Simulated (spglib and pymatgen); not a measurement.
# DyInCo₂ structure problem

```yaml
crystal:
  lattice:
    - [5.00969, 0.00000, 0.00000]
    - [0.00000, 4.01588, 0.00000]
    - [0.00000, 0.00000, 7.13538]
  atoms:
    - { symbol: Dy, position: [0.25000, 0.50000, 0.72043] }
    - { symbol: Dy, position: [0.75000, 0.50000, 0.27957] }
    - { symbol: In, position: [0.25000, 0.00000, 0.35185] }
    - { symbol: In, position: [0.75000, 0.00000, 0.64815] }
    - { symbol: Co, position: [0.50000, 0.00000, 0.00000] }
    - { symbol: Co, position: [0.00000, 0.00000, 0.00000] }
    - { symbol: Co, position: [0.25000, 0.50000, 0.09125] }
    - { symbol: Co, position: [0.75000, 0.50000, 0.90875] }
```

Task: Give the reciprocal lattice vectors (with 2π) and the volume of the Brillouin zone.

Result: rows in 1/Å:
```
1.2542  0.0000  0.0000
0.0000  1.5646  0.0000
0.0000  0.0000  0.8806
```

Zone volume 1.728 Å⁻³.

Task: How many irreducible k-points remain of a Γ-centred 6×6×4 mesh, with time reversal?

Result: 48 of 144.

Coordinates from mp-1095190 of the Materials Project (computed, not measured). Analysis: spglib and pymatgen, 0.01 Å.
